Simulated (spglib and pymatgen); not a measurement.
Rb3MoF6 in Fm-3m

```cif
data_F24Mo4Rb12
_chemical_formula_sum 'Rb12 Mo4 F24'
_space_group_name_H-M_alt 'Fm-3m'
_space_group_IT_number 225
_space_group_name_Hall '-F 4 2 3'
_cell_length_a 9.29349
_cell_length_b 9.29349
_cell_length_c 9.29349
_cell_angle_alpha 90.000
_cell_angle_beta 90.000
_cell_angle_gamma 90.000
loop_
_atom_site_label
_atom_site_type_symbol
_atom_site_symmetry_multiplicity
_atom_site_Wyckoff_symbol
_atom_site_fract_x
_atom_site_fract_y
_atom_site_fract_z
_atom_site_occupancy
Rb1 Rb 8 c 0.25000 0.25000 0.25000 1
Rb2 Rb 4 b 0.50000 0.50000 0.50000 1
Mo1 Mo 4 a 0.00000 0.00000 0.00000 1
F1 F 24 e 0.00000 0.00000 0.22060 1
```

Q: Decompose the zone-centre vibrations into irreducible representations and say which are IR or Raman active.

A: Point group m-3m, 10 atoms in the primitive cell, 30 modes. Γ = A1g + Eg + T1g + 2T2g + 5T1u + T2u. Acoustic: T1u. IR active: 4T1u. Raman active: A1g + Eg + 2T2g. Silent: T1g + T2u. (Labels as in phonopy's character tables, standard setting.)

Coordinates from mp-1113829 of the Materials Project (computed, not measured). (spglib and pymatgen; tolerance 0.01 Å.)
